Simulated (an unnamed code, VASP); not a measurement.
## InSe: VASP beside the unnamed code

Wanted: the spread between two codes on one cell, functional and k mesh. The cell comes out of the VASP series on this material, whose earlier steps may have relaxed, scaled or displaced it; both programs get it as it stands.

Program: the unnamed code. Level of theory: plane waves, with VASP 6.6.1 beside it; relaxation of cell and atoms at LDA. Results are calculated unless marked as measured.

## Step 1: The structure

Symmetry: R3m, No. 160, trigonal system. The conventional cell has a = 3.979 Å, b = 3.979 Å, c = 24.369 Å, α = 90.00°, β = 90.00°, γ = 120.00°. Nearest to In lie 3 Se at 2.62 Å and 1 In at 2.75 Å. Nearest to Se lie 3 In at 2.62 Å. Nearest to Se lie 3 In at 2.62 Å. Farther neighbours and most contacts between anions are not listed.

## Step 2: unnamed code: relaxation of cell and atoms, LDA

The unnamed code runs on its default PAW (the set named soft_2) files.

The relaxed volume is the usual yardstick between codes: its relative difference is about their pressure difference at one cell divided by the bulk modulus.

File input.yaml:

```yaml
crystal:
  lattice:
    - [1.9895888798, 1.1486896753, 8.1230673796]
    - [-1.9895888798, 1.1486896753, 8.1230673796]
    - [0.0, -2.2973793506, 8.1230673796]
  atoms:
    - { symbol: In, position: [0.8879946364, 0.8879946364, 0.8879946364] }
    - { symbol: In, position: [0.0006394459, 0.0006394459, 0.0006394459] }
    - { symbol: Se, position: [0.1693594734, 0.1693594734, 0.1693594734] }
    - { symbol: Se, position: [0.3860064443, 0.3860064443, 0.3860064443] }
hamiltonian:
  xc: lda
  pseudopotentials: { kind: paw }
kpoints:
  mp_grid: { grid: [6, 6, 6] }
scf:
  occupations: { method: gaussian, width: 0.03 }
relax:
  f_tol: 0.01
  max_steps: 60
  cell: { stress_tol: 0.05 }
output:
  forces: true
  stress: true
  write_density: true
  write_potential: true
  elf: true
  volumetric_format: npy
```

Command:

```sh
> dft run input.yaml --threads 4 --pin off --max-ram 9216MiB --backend cpu --events-out ev --progress --plain --runs-dir out
```

Numbers of over 12 decimals in the logs are rounded to 6 here.

The program printed:

```text
basis.fft_grid_basis auto: the FFT boxes are laid along the combinations [[1, -1, 0], [0, 1, 0], [0, -1, 1]] of the cell's own vectors, 3.979, 8.442 and 3.979 Å long. The dense box has 27×60×27 points. Along the cell's own vectors, as sized, it would have 60×60×60, 4.94 times as many. Of the 6 symmetry operations that the crystal satisfies within crystal.symmetry.tolerance (time reversal apart; of a slab, those that  [...]
Engine: dft, x86_64-unknown-linux-gnu
Pseudopotentials: kind: paw
Pseudopotential: In, paw, valence charge 13, recommended cutoff 420 eV (normal), In.paw
Pseudopotential: Se, paw, valence charge 16, recommended cutoff 420 eV (normal), Se.paw
Functional definition: SPW92
  exchange = slater_x
  correlation = pw_c
Crystal: 4 atoms, lattice volume = 111.388 Å³
Basis set: ecut = 420 eV, 2205 PW (Γ), FFT grids on a1−a2, a2, −a2+a3
Bands: 35, of which v1, the nominal top of the filled ones, is band 29 counted from 1 (28 counted from 0)
Symmetry: 6 space group operations
Space group: R3m (ITA 160), of the structure as read, at distance tolerance 4.8e-5 Å
k-points: 32 of 216 (time reversal used)
Non-local potential: In, projectors of the file, l = 0: 2, l = 1: 2, l = 2: 2, l = 3: 2
Non-local potential: Se, projectors of the file, l = 0: 2, l = 1: 2, l = 2: 3, l = 3: 1
PAW form: soft (Blöchl's): semilocal exchange-correlation on the pseudo side does not see the compensation charge
PAW frozen core: In, regenerated for the run's functional, and the local potential with it (the file was generated under x = pbe(κ = 0.804, μ = 0.219515), c = pbe(β = 0.066725))
PAW frozen core: Se, regenerated for the run's functional, and the local potential with it (the file was generated under x = pbe(κ = 0.804, μ = 0.219515), c = pbe(β = 0.066725))
PAW one-centre angular grid: In, 590 points (default); XC on 64 Gauss nodes
PAW one-centre angular grid: Se, 590 points (default); XC on 64 Gauss nodes
Initial density: superposition of atomic densities (neutral atoms: chi_scale 0, normalization atom), corrected by the library's trained network
Initial wavefunctions: pseudopotential atomic-orbital guess
Functional: x = slater, c = lda
SCF iter   1: F=—  HF=-21682.760935 eV  |F-HF|=—  |Δ(HF+E_count)|=         —  Δρ=6.89e-3  dr2=5.58e-2  ethr=1.77e-3  ⟨swp⟩=6.9  Hψ=4903  notcnv=0
preconditioner: auto → Resta (q_TF=auto, 2.447 Å⁻¹)  ε∞=3.4  [insulator: Δε(μ)=0.160 eV  Ē_g=13.921 eV  σ=0.030 eV  W_gap=1.00  n_scr=30 (ndim 8)  ℏωp=21.7 eV  f_vac=0.064  D(μ)=0.00/eV (n_scr^D=0)  ε∞_Penn≈3.4]
SCF iter   2: F=—  HF=-21682.746899 eV  |F-HF|=—  |Δ(HF+E_count)|=   1.40e-2  Δρ=2.88e-3  dr2=5.06e-3  ethr=9.62e-5  ⟨swp⟩=3.9  Hψ=2173  notcnv=0  defer=37
SCF iter   3: F=—  HF=-21682.745793 eV  |F-HF|=—  |Δ(HF+E_count)|=   1.11e-3  Δρ=9.24e-4  dr2=7.21e-4  ethr=8.72e-6  ⟨swp⟩=2.0  Hψ=1403  notcnv=0  defer=37
SCF iter   4: F=—  HF=-21682.745703 eV  |F-HF|=—  |Δ(HF+E_count)|=   9.00e-5  Δρ=2.31e-4  dr2=5.51e-5  ethr=1.24e-6  ⟨swp⟩=2.0  Hψ=1254  notcnv=0  defer=37
SCF iter   5: F=—  HF=-21682.745703 eV  |F-HF|=—  |Δ(HF+E_count)|=   6.49e-7  Δρ=4.65e-5  dr2=2.42e-6  ethr=9.51e-8  ⟨swp⟩=3.0  Hψ=2004  notcnv=0  defer=37
SCF iter   6: F=—  HF=-21682.745703 eV  |F-HF|=—  |Δ(HF+E_count)|=   7.93e-7  Δρ=9.70e-6  dr2=1.44e-7  ethr=4.18e-9  ⟨swp⟩=2.0  Hψ=2007  notcnv=0  defer=37
SCF iter   7: F=-21682.745703 eV  HF=-21682.745703 eV  |F-HF|=1.06e-9  |Δ(HF+E_count)|=   3.47e-8  Δρ=3.75e-6  dr2=2.14e-8  ethr=1.72e-10  ⟨swp⟩=8.0  Hψ=7751  notcnv=0
SCF 1 converged in 7 iterations: F = -21682.745703 eV  dr2 = 2.14e-8
  greatest PAW one-centre occupation: 1.000 electrons in one spin orbital (limit 2), on the Se atom at site 2 (counted from 0), in its partial waves of l = 2
relax step   1: F+E_penalty+E_count = -21682.74570326 eV  Δ(F+E_penalty+E_count) = +0.000e0 eV  max|allowed force component| = 2.907e-2 eV/Å  Δτ_max = 0.0000 Å  P = -0.153 GPa  Ω = 111.388 Å³  (7 SCF iters, dr2 threshold 1.00e-7 eV, accepted)
[...]
relax step   2: F+E_penalty+E_count = -21682.74559495 eV  Δ(F+E_penalty+E_count) = +1.083e-4 eV  max|allowed force component| = 3.795e-2 eV/Å  Δτ_max = 0.0116 Å  P = +0.125 GPa  Ω = 111.242 Å³  energy of the carried Pulay correction = +2.601e-5 eV  (5 SCF iters, dr2 threshold 6.84e-8 eV, rejected (line search))
[...]
relax step   3: F+E_penalty+E_count = -21682.74591062 eV  Δ(F+E_penalty+E_count) = -2.074e-4 eV  max|allowed force component| = 4.997e-4 eV/Å  Δτ_max = 0.0023 Å  P = +0.008 GPa  Ω = 111.157 Å³  energy of the carried Pulay correction = +4.117e-5 eV  (8 SCF iters, accepted)
[...]
relax step   4: F+E_penalty+E_count = -21682.74587560 eV  Δ(F+E_penalty+E_count) = +3.502e-5 eV  max|allowed force component| = 4.866e-4 eV/Å  Δτ_max = 0.0000 Å  P = +0.008 GPa  Ω = 111.157 Å³  stress off target by 1.14e-2 GPa  SCF on the basis re-selected at this cell (its energy is not comparable with the rows above)  (4 SCF iters)
basis re-selected at this cell: Δ(F+E_penalty+E_count) = +3.502e-5 eV, ΔP = +0.000 GPa vs the last step (what re-selecting the basis moved, of the pressure what is left beyond the Pulay correction that the steps carried, after the strain that the cell walked since its last selection, with what the two solves' SCF thresholds leave and, on support functions, any second-order correction that the steps lacked; it is no m [...]
SCF converged after 4 iterations
Free energy (F): -21682.745876 eV
Harris-Foulkes:  -21682.745876 eV  (|F-HF|=0.00e0)
Internal energy: -21682.745876 eV  (E = F + TS)
E sigma→0 (E₀):  -21682.745876 eV
Entropy (-TS):   -0.000000 eV (-0.000 meV/atom)
Fermi energy:    7.816724 eV
--- Per-component energies (eV) ---
  E_band       = -899.887554
  E_kinetic    = 726.849554
  E_local      = -7731.993830  (includes V_loc(G=0)·N_el)
  E_nonlocal   = -437.840893
  E_hartree    = 3561.371950
  E_xc         = -634.430437
  E_vxc        = -399.417974  (∫ρ·V_xc dr)
  E_paw        = -11685.110637  (= ΣΔE_a)
  E_vpaw       = -180.227188  (= ΣTr[D̂ρ^β])
  E_aug_tail   = -0.001150  (compensation charges beyond the density's cutoff)
  E_ewald      = -5486.594228
  E_core_change = 5.003797  (= ΣΔE_core)
  E_smearing   = -0.000000  (= −TS)
  E_closure    = 0.000000  (closes the sum)
  Σ components = -21682.745876   (vs F -21682.745876, Δ=0.00e0)
--- Forces (eV/Å), atoms counted from 1 ---
  atom   1  In    -0.00000000    -0.00000000    -0.00002043
  atom   2  In     0.00000000    -0.00000000    -0.00027829
  atom   3  Se     0.00000000     0.00000000     0.00048675
  atom   4  Se     0.00000000     0.00000000    -0.00018729
  max |Σ_I F_I| component: 7.34e-7 eV/Å
--- Stress (GPa, compression-positive) ---
        0.006387       0.000000       0.000000
        0.000000       0.006387      -0.000000
        0.000000       0.000000       0.011383
  P = ⅓ Tr σ = 0.0081 GPa (0.081 kbar)
--- Band table (eV; the first three rows and the last of 32) ---
  k-point 0: bands = [... 25 lower, 6.2480, 6.2480, 6.4223, 6.4223, 9.4220, 9.6337, 11.9019, 11.9019, ... 2 higher]
  k-point 1: bands = [... 25 lower, 5.8309, 5.9021, 6.1396, 6.5349, 9.7717, 10.2458, 11.2847, 12.0767, ... 2 higher]
  k-point 2: bands = [... 25 lower, 5.3731, 5.5605, 5.6120, 6.3432, 8.9823, 9.6585, 11.3085, 11.8730, ... 2 higher]
  k-point 31: bands = [... 25 lower, 6.1697, 6.5120, 6.5120, 7.7266, 7.9068, 9.6915, 11.7812, 11.7812, ... 2 higher]
--- Relaxed structure (3 steps of the walk, 2 accepted, 1 SCFs on fresh bases) ---
  F+E_penalty+E_count = -21682.74587560 eV   max|allowed force component| = 4.866e-4 eV/Å   (the final SCF, on the basis selected at the relaxed cell)
  cell:  # Å, volume = 111.1567 Å³
    - [1.988210, 1.147894, 8.117469]
    - [-1.988210, 1.147894, 8.117469]
    - [0, -2.295787, 8.117469]
  atoms:
    - { symbol: In, position: [0.888017, 0.888017, 0.888017] }
    - { symbol: In, position: [0.000616557, 0.000616557, 0.000616557] }
    - { symbol: Se, position: [0.169456, 0.169456, 0.169456] }
    - { symbol: Se, position: [0.385911, 0.385911, 0.385911] }
```

The job ended after 7.3 s (4 threads of Intel Xeon Platinum 8488C (Sapphire Rapids), shared host; peak memory 0.52 GiB; 27 s of CPU time).

## Step 3: VASP: relaxation of cell and atoms, LDA

The same cell, functional (in two slightly different forms), mesh and smearing now go to VASP, with its own data sets and cutoff.

Lines of VASP's logs that name or quote its potential files are left out.

File INCAR:

```
SYSTEM = InSe
PREC = Accurate
ENCUT = 450
EDIFF = 1E-07
NELM = 100
ISMEAR = 0
SIGMA = 0.03
LREAL = .FALSE.
ALGO = Normal
GGA = CA
NBANDS = 25
LORBIT = 11
LWAVE = .FALSE.
LCHARG = .FALSE.
KPAR = 4
IBRION = 2
NSW = 50
ISIF = 3
EDIFFG = -0.002
```

File POSCAR:

```
InSe
1.0
    1.9895888798      1.1486896753      8.1230673796
   -1.9895888798      1.1486896753      8.1230673796
    0.0000000000     -2.2973793506      8.1230673796
In Se
2 2
Direct
    0.8879946364      0.8879946364      0.8879946364
    0.0006394459      0.0006394459      0.0006394459
    0.1693594734      0.1693594734      0.1693594734
    0.3860064443      0.3860064443      0.3860064443
```

File KPOINTS:

```
Automatic mesh
0
Gamma
6 6 6
0 0 0
```

The projector-augmented-wave data sets are In_d and Se (LDA family, release 64).

Command:

```sh
> mpirun -np 4 vasp_std
```

The program printed:

```text
[banner, memory and clock lines left out]
running    4 mpi-ranks, on    1 nodes
 distrk:  each k-point on    1 cores,    4 groups
 distr:  one band on    1 cores,    1 groups

 POSCAR found type information on POSCAR InSe
 POSCAR found :  2 types and       4 ions
 LDA part: xc-table for (Slater(with rela. corr.)+CA(PZ))
 , standard interpolation
 POSCAR, INCAR and KPOINTS ok, starting setup
 FFT: planning ... GRIDC
 FFT: planning ... GRID_SOFT
 FFT: planning ... GRID
 WAVECAR not read
 entering main loop
       N       E                     dE             d eps       ncg     rms          rms(c)
DAV:   1     0.317614434883E+03    0.31761E+03   -0.16296E+04  1600   0.154E+03
DAV:   2     0.192140359444E+02   -0.29840E+03   -0.29224E+03  1609   0.379E+02
DAV:   3    -0.157377474841E+02   -0.34952E+02   -0.34429E+02  2106   0.145E+02
DAV:   4    -0.171025875921E+02   -0.13648E+01   -0.13626E+01  1783   0.310E+01
DAV:   5    -0.171650445605E+02   -0.62457E-01   -0.62450E-01  2606   0.612E+00    0.712E+00
DAV:   6    -0.167148976894E+02    0.45015E+00   -0.93637E-01  2162   0.159E+01    0.435E+00
DAV:   7    -0.166713850300E+02    0.43513E-01   -0.34359E-01  2122   0.430E+00    0.109E+00
DAV:   8    -0.166658241419E+02    0.55609E-02   -0.28835E-02  2435   0.198E+00    0.583E-01
DAV:   9    -0.166650005350E+02    0.82361E-03   -0.46483E-03  1883   0.442E-01    0.141E-01
DAV:  10    -0.166650122287E+02   -0.11694E-04   -0.28816E-04  2462   0.137E-01    0.800E-02
DAV:  11    -0.166650241857E+02   -0.11957E-04   -0.58224E-05  2113   0.823E-02    0.181E-02
DAV:  12    -0.166650207499E+02    0.34358E-05   -0.10641E-05  2446   0.357E-02    0.128E-02
DAV:  13    -0.166650210943E+02   -0.34435E-06   -0.18313E-06  2059   0.825E-03    0.764E-03
DAV:  14    -0.166650211743E+02   -0.80025E-07   -0.49091E-07  1618   0.993E-03
   1 F= -.16665021E+02 E0= -.16665021E+02  d E =-.166650E+02
 curvature:   0.00 expect dE= 0.000E+00 dE for cont linesearch  0.000E+00
 trial: gam= 0.00000 g(F)=  0.172E-06 g(S)=  0.326E-06 ort = 0.000E+00 (trialstep = 0.100E+01)
 search vector abs. value=  0.497E-06
 reached required accuracy - stopping structural energy minimisation
```

OUTCAR, selected parts (step 3):

```text
ion  position               nearest neighbor table
   1  0.888  0.888  0.888-   3 2.62   3 2.62   3 2.62   2 2.75
   2  0.001  0.001  0.001-   4 2.62   4 2.62   4 2.62   1 2.75
   3  0.169  0.169  0.169-   1 2.62   1 2.62   1 2.62
   4  0.386  0.386  0.386-   2 2.62   2 2.62   2 2.62

  LATTYP: Found a trigonal (rhomboedric) cell.
 ALAT       =     8.4416926937
 COS(alpha) =     0.8889042081

 Subroutine GETGRP returns: Found  6 space group operations
 (whereof  6 operations were pure point group operations)

The static configuration has the point symmetry C_3v.

 Found     32 irreducible k-points:

   k-points           NKPTS =     32   k-points in BZ     NKDIM =     32   number of bands    NBANDS=     25

   dimension x,y,z NGX =    60 NGY =   60 NGZ =   60
   dimension x,y,z NGXF=   120 NGYF=  120 NGZF=  120

   ENCUT  =  450.0 eV  33.07 Ry    5.75 a.u.  14.60 14.60 14.60*2*pi/ulx,y,z

   NELECT =      38.0000    total number of electrons

 k-points in reciprocal lattice and weights: Automatic mesh
   0.00000000  0.00000000  0.00000000       0.005
   0.16666667  0.00000000 -0.00000000       0.028
   0.33333333  0.00000000 -0.00000000       0.028
   0.50000000  0.00000000  0.00000000       0.014
   0.16666667  0.16666667 -0.00000000       0.028
   0.33333333  0.16666667  0.00000000       0.056
   0.50000000  0.16666667  0.00000000       0.056
  -0.33333333  0.16666667  0.00000000       0.056
  -0.16666667  0.16666667  0.00000000       0.028
[...]
-0.33333333  0.50000000  0.33333333       0.028
   0.50000000  0.50000000  0.50000000       0.005

 average (electrostatic) potential at core
       1 -96.2402       2 -96.2434       3 -59.9095       4 -59.9118

 E-fermi :   4.6248

 k-point     1 :       0.0000    0.0000    0.0000
  band No.  band energies     occupation
    ...
     15       2.7216      2.00000
     16       3.0471      2.00000
     17       3.0471      2.00000
     18       3.2231      2.00000
     19       3.2231      2.00000
     20       6.2254      0.00000
     21       6.4380      0.00000
     22       8.6931      0.00000
     23       8.6931      0.00000
     24       9.5245      0.00000
    ...

 k-point     2 :       0.1667    0.0000   -0.0000
  band No.  band energies     occupation
    ...
     15       1.5504      2.00000
     16       2.6347      2.00000
     17       2.7016      2.00000
     18       2.9412      2.00000
     19       3.3364      2.00000
     20       6.5758      0.00000
     21       7.0456      0.00000
     22       8.0821      0.00000
     23       8.8619      0.00000
     24       8.9389      0.00000
    ...

 k-point     3 :       0.3333    0.0000   -0.0000
  band No.  band energies     occupation
    ...
     15       0.3387      2.00000
     16       2.1732      2.00000
     17       2.3692      2.00000
     18       2.4148      2.00000
     19       3.1488      2.00000
     20       5.7798      0.00000
     21       6.4633      0.00000
     22       8.0955      0.00000
     23       8.6635      0.00000
     24       9.1646      0.00000
    ...

  Total        0.0008513      0.0008513      0.0050542      0.0000000     -0.0000000      0.0000000
  in kB        0.0122447      0.0122447      0.0726987      0.0000000     -0.0000000      0.0000000
  external PRESSURE =       0.0323961 kB  Pullay stress =       0.0000000 kB

  energy-cutoff  :      450.00
  volume of cell :      111.39
      direct lattice vectors                 reciprocal lattice vectors
     1.989588880  1.148689675  8.123067380     0.251308200  0.145092857  0.041035402
    -1.989588880  1.148689675  8.123067380    -0.251308200  0.145092857  0.041035402
     0.000000000 -2.297379351  8.123067380     0.000000000 -0.290185714  0.041035402

 POSITION                                       TOTAL-FORCE (eV/Angst)
 -----------------------------------------------------------------------------------
      0.00000      0.00000     21.63972         0.000000      0.000000     -0.000190
      0.00000      0.00000      0.01558         0.000000      0.000000     -0.000242
      0.00000      0.00000      4.12716         0.000000      0.000000      0.001514
      0.00000      0.00000      9.40667         0.000000     -0.000000     -0.001081
 -----------------------------------------------------------------------------------
    total drift:                                0.000000     -0.000000     -0.000423

  FREE ENERGIE OF THE ION-ELECTRON SYSTEM (eV)
  ---------------------------------------------------
  free  energy   TOTEN  =       -16.6650211743 eV

  energy  without entropy=      -16.6650211650  energy(sigma->0) =      -16.66502117

 reached required accuracy - stopping structural energy minimisation

 total charge
# of ion       s       p       d       tot
------------------------------------------
    1        0.875   0.706   9.884  11.465
    2        0.876   0.704   9.884  11.464
    3        1.479   2.335   0.026   3.839
    4        1.480   2.334   0.025   3.838
--------------------------------------------------
tot          4.709   6.078  19.819  30.607

[... 3 further parts left out ...]
```

CONTCAR:

```
InSe
   1.00000000000000
     1.9895888798000001    1.1486896753000000    8.1230673796000001
    -1.9895888798000001    1.1486896753000000    8.1230673796000001
     0.0000000000000000   -2.2973793506000000    8.1230673796000001
  In              Se
     2     2
Direct
     0.8879946364000020    0.8879946364000020    0.8879946364000020
     0.0006394458999992    0.0006394458999992    0.0006394458999992
     0.1693594734000001    0.1693594734000001    0.1693594734000001
     0.3860064443000013    0.3860064443000013    0.3860064443000013
```

The run keeps the 6 symmetry operations of its start, so it cannot find a distortion of lower symmetry.

## Step 4: Differences

Known differences besides the PAW data sets themselves: the two LDA forms differ slightly; both relaxations stop at a tolerance, which leaves soft axes loose, and VASP keeps its plane-wave basis; the data sets hold 58 valence electrons in the unnamed code (default PAW (the set named soft_2) files) and 38 in VASP; the cutoff is 420 eV in the unnamed code and 450 eV in VASP; the unnamed code makes its cores anew for this functional, VASP keeps those of its LDA data sets; the unnamed code adds a Pulay correction to the stress that steers its cell, VASP none. Total energies have different zeros and are not compared.

Compared:

| quantity | unnamed code | VASP | difference |
| --- | --- | --- | --- |
| volume (Å³) | 111.16 | 111.39 | -0.21 % |
| edge a after relaxation, in the typed setting (Å) | 8.436 | 8.442 | -0.07 % |

The walks stopped with 0.01 GPa left in the unnamed code and 0.00 GPa in VASP; each walk ends within a tolerance, so the volume difference is uncertain by about these residues over the bulk modulus, most in soft cells.

## Step 5: Outcome

| Quantity | Value |
| --- | --- |
| difference in volume (relaxation of cell and atoms, LDA) | -0.21 % |

**Reading.** The difference in volume is -0.21 % (relaxation of cell and atoms, LDA), within the 1.2 % picked in this series as the mark of a large difference, as far as the stopping tolerances let one tell. Differences of this kind measure data sets and numerical settings, not the functional's error against experiment.

[Lines on the potential files, build, host, timing and source positions are cut from VASP's logs without a mark.]

[Logs are printed without paths, hosts, clocks, repeated set-up lines and the standing remarks that a program may print on its own settings, such as how far it seeks lower states.]

[Hosts, paths, dates, database ids (printed as entryN), source tags and the programs' standing remarks are cut or masked in the printed files.]
